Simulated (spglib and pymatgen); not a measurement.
Space group P4/nmm, origin choice 1 (No. 129); a = b = 5.8491 Å, c = 8.3603 Å, α = β = γ = 90.00°

| atom | site | symmetry | x | y | z |
|---|---|---|---|---|---|
| K | 2a | -4m2 | 0.0000 | 0.0000 | 0.0000 |
| Na | 2c | 4mm | 0.5000 | 0.0000 | 0.2411 |
| La | 2b | -4m2 | 0.5000 | 0.5000 | 0.5000 |
| Ta | 2c | 4mm | 0.0000 | 0.5000 | 0.2540 |
| O | 2c | 4mm | 0.0000 | 0.5000 | 0.0319 |
| O | 8j | ..m | 0.2284 | 0.2716 | 0.3247 |

Question: Compute the powder pattern for Cu Kα radiation (λ = 1.54184 Å).

Answer: Simulated powder pattern, Cu Kα, λ = 1.54184 Å (kinematic, ideal powder, no thermal factors, no anomalous dispersion; the 30 strongest lines at most, above 1 %, up to 2θ = 90°):

```tsv
2θ (°)	I/Imax (%)	hkl
10.58	26	(001)
18.51	69	(101)
24.01	15	(111)
30.40	100	(112)
30.57	41	(200)
35.69	11	(103)
35.97	22	(211)
38.97	5.3	(113)
43.29	9.8	(004)
43.78	28	(220)
44.93	4.3	(203)
47.68	9.8	(213)
47.91	4.3	(301)
50.54	4.2	(311)
53.92	24	(204)
54.23	39	(312)
57.90	8.2	(321)
63.26	13	(224)
63.63	8.6	(400)
66.35	5.1	(215)
66.72	4.1	(323)
66.90	4.6	(411)
71.44	8.8	(116)
72.15	8.6	(332)
72.23	7.6	(420)
80.10	6.6	(404)
83.43	3.8	(431)+(501)
87.69	11	(316)
88.11	12	(424)
88.36	10	(512)
```

The structure is the DFT-relaxed one (GGA, GGA+U or r2SCAN) of Materials Project entry mp-861868. (spglib and pymatgen; tolerance 0.01 Å.)
